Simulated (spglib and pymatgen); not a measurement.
**DyCdGa: a form to analyse**

Space group P-62m (No. 189); a = b = 7.1979 Å, c = 4.3787 Å, α = β = 90.00°, γ = 120.00°

| atom | site | symmetry | x | y | z |
|---|---|---|---|---|---|
| Dy | 3g | m2m | 0.4236 | 0.4236 | 0.5000 |
| Cd | 3f | m2m | 0.0000 | 0.2492 | 0.0000 |
| Ga | 2c | -6.. | 0.3333 | 0.6667 | 0.0000 |
| Ga | 1b | -62m | 0.0000 | 0.0000 | 0.5000 |

Task: Which reflections appear in the electron diffraction pattern down [112]?

Result: one of each Friedel pair, out to 0.74 1/Å (kinematic intensities, thin crystal, no double diffraction; above 0.5 % of the strongest):

| hkl | g (1/Å) | d (Å) | I (%) |
|---|---|---|---|
| 2 -2 0 | 0.321 | 3.117 | 14 |
| 1 1 -1 | 0.360 | 2.780 | 84 |
| 2 0 -1 | 0.394 | 2.539 | 100 |
| 0 2 -1 | 0.394 | 2.539 | 100 |
| 3 -3 0 | 0.481 | 2.078 | 45 |
| 3 -1 -1 | 0.482 | 2.075 | 10 |
| 1 -3 1 | 0.482 | 2.075 | 10 |
| 4 -2 -1 | 0.601 | 1.664 | 5.0 |
| 2 -4 1 | 0.601 | 1.664 | 5.0 |
| 4 -4 0 | 0.642 | 1.558 | 21 |
| 2 2 -2 | 0.719 | 1.390 | 6.6 |
| 5 -3 -1 | 0.736 | 1.359 | 29 |
| 3 -5 1 | 0.736 | 1.359 | 29 |
| 3 1 -2 | 0.737 | 1.357 | 12 |
| 1 3 -2 | 0.737 | 1.357 | 12 |

Structure: Materials Project mp-1079242, relaxed with DFT. (spglib and pymatgen; tolerance 0.01 Å.)
